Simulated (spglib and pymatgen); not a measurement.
Space group P6₃/mmc (No. 194); a = b = 4.3400 Å, c = 15.6104 Å, α = β = 90.00°, γ = 120.00°

```
atom  site  symmetry       x       y       z
----  ----  --------  ------  ------  ------
Zn      4e       3m.  0.0000  0.0000  0.1690
Zn      2d      -6m2  0.6667  0.3333  0.2500
Sn      4f       3m.  0.3333  0.6667  0.0728
Pt      2a      -3m.  0.0000  0.0000  0.0000
Pt      2c      -6m2  0.3333  0.6667  0.2500
```

All Zn atoms are moved by 0.15 Å along [001], the rest is kept.

Q: What space group results, and how do the sites split?

A: Hexagonal, point group 6mm (order 12, from 24), Pearson symbol hP14. Sites in one of the equivalent settings:

Space group P6₃mc (No. 186); a = b = 4.340 Å, c = 15.610 Å, α = β = 90.00°, γ = 120.00°

```
atom  site  symmetry       x       y       z
----  ----  --------  ------  ------  ------
Zn      2a       3m.  0.0000  0.0000  0.1786
Zn      2a       3m.  0.0000  0.0000  0.3406
Zn      2b       3m.  0.6667  0.3333  0.2596
Sn      2b       3m.  0.3333  0.6667  0.0728
Sn      2b       3m.  0.3333  0.6667  0.4272
Pt      2a       3m.  0.0000  0.0000  0.0000
Pt      2b       3m.  0.3333  0.6667  0.2500
```

The structure is the DFT-relaxed one (GGA, GGA+U or r2SCAN) of Materials Project entry mp-1207463. Worked out with spglib and pymatgen to 0.01 Å.
